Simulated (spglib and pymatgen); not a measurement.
**TlCu2(SeO5)2 structure problem**

Space group C2/m (No. 12); a = 9.8407 Å, b = 6.2825 Å, c = 8.8626 Å, α = γ = 90.00°, β = 120.06°

```tsv
atom	site	symmetry	x	y	z
Tl	2d	2/m	0.0000	0.5000	0.5000
Cu	4e	-1	0.2500	0.2500	0.0000
Se	4i	m	0.0626	0.0000	0.2686
O	4i	m	0.1703	0.0000	0.1724
O	4i	m	0.1680	0.0000	0.4821
O	8j	1	0.4454	0.2749	0.2103
O	4i	m	0.1863	0.5000	0.0434
```

List the spots of the zero-order Laue zone for the beam along [001].

one of each Friedel pair, out to 0.64 1/Å (kinematic intensities, thin crystal, no double diffraction; above 0.5 % of the strongest):

```json
[
 {"hkl": "110", "g (1/Å)": "0.198", "d (Å)": "5.056", "I (%)": "3.3"},
 {"hkl": "1 -1 0", "g (1/Å)": "0.198", "d (Å)": "5.056", "I (%)": "3.3"},
 {"hkl": "200", "g (1/Å)": "0.235", "d (Å)": "4.259", "I (%)": "12"},
 {"hkl": "020", "g (1/Å)": "0.318", "d (Å)": "3.141", "I (%)": "35"},
 {"hkl": "310", "g (1/Å)": "0.387", "d (Å)": "2.587", "I (%)": "7.9"},
 {"hkl": "3 -1 0", "g (1/Å)": "0.387", "d (Å)": "2.587", "I (%)": "7.9"},
 {"hkl": "220", "g (1/Å)": "0.396", "d (Å)": "2.528", "I (%)": "20"},
 {"hkl": "2 -2 0", "g (1/Å)": "0.396", "d (Å)": "2.528", "I (%)": "20"},
 {"hkl": "400", "g (1/Å)": "0.470", "d (Å)": "2.129", "I (%)": "21"},
 {"hkl": "420", "g (1/Å)": "0.567", "d (Å)": "1.763", "I (%)": "0.9"},
 {"hkl": "4 -2 0", "g (1/Å)": "0.567", "d (Å)": "1.763", "I (%)": "0.9"},
 {"hkl": "330", "g (1/Å)": "0.593", "d (Å)": "1.685", "I (%)": "7.1"},
 {"hkl": "3 -3 0", "g (1/Å)": "0.593", "d (Å)": "1.685", "I (%)": "7.1"},
 {"hkl": "510", "g (1/Å)": "0.608", "d (Å)": "1.644", "I (%)": "8.6"},
 {"hkl": "5 -1 0", "g (1/Å)": "0.608", "d (Å)": "1.644", "I (%)": "8.6"},
 {"hkl": "040", "g (1/Å)": "0.637", "d (Å)": "1.571", "I (%)": "100"}
]
```

The structure is the DFT-relaxed one (GGA, GGA+U or r2SCAN) of Materials Project entry mp-1105161. Analysis: spglib and pymatgen, 0.01 Å.
